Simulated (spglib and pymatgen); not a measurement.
**Ti₆Al₁₆Ni₇: one structure**

An unreduced description of a crystal follows.

```xyz
29
Lattice="5.8635 5.8635 0.0000 5.8635 0.0000 -5.8635 -5.8635 0.0000 -5.8635" Properties=species:S:1:pos:R:3 pbc="T T T"
Al     7.3094     5.5721    -7.2590
Al    -1.1112     2.2658    -4.7019
Al     4.7522     0.2232    -4.7019
Al     0.9314     2.2658    -6.7445
Al     0.9314     0.2232    -4.7019
Al     4.2376     5.5721    -1.3956
Al     4.2376     2.7804    -4.1873
Al     1.4459     5.5721    -4.1873
Al     6.7948     2.2658    -4.7019
Al     0.9314     0.2232    -0.8810
Al     4.2376     5.5721    -4.1873
Al     4.7522     2.2658    -6.7445
Al    -1.6258     2.7804    -7.2590
Al     1.4459     2.7804    -1.3956
Al    -1.1112     0.2232    -6.7445
Al     1.4459     2.7804    -4.1873
Ni    -3.0217     1.2445    -5.7232
Ni     2.8418     4.1763    -2.7914
Ni    -0.0899     1.2445    -8.6549
Ni     2.8418     1.2445    -5.7232
Ni     5.7735     4.1763    -5.7232
Ni    -0.0899     1.2445    -2.7914
Ni    -0.0899     4.1763    -5.7232
Ti     6.5626     4.1763    -2.7914
Ti     2.8418     0.4554    -2.7914
Ti     8.7053     4.1763    -4.9341
Ti     2.8418     4.1763    -6.5123
Ti     2.8418     2.0336    -8.6549
Ti     4.9844     4.1763    -8.6549
```

Task: Reduce this cell to its standard setting and name the space group.

Result: Cubic, point group m-3m, Pearson symbol cF116; the primitive cell holds 29 atoms. Sites, in one of the equivalent choices of origin:

Space group Fm-3m (No. 225); a = b = c = 11.7269 Å, α = β = γ = 90.00°

```csv
atom,site,symmetry,x,y,z
Ti,24e,4m.m,0.0000,0.0000,0.3173
Al,32f,.3m,0.3371,0.3371,0.3371
Al,32f,.3m,0.1190,0.1190,0.1190
Ni,24d,m.mm,0.0000,0.2500,0.2500
Ni,4a,m-3m,0.0000,0.0000,0.0000
```

Coordinates from mp-865235 of the Materials Project (computed, not measured). (spglib and pymatgen; tolerance 0.01 Å.)
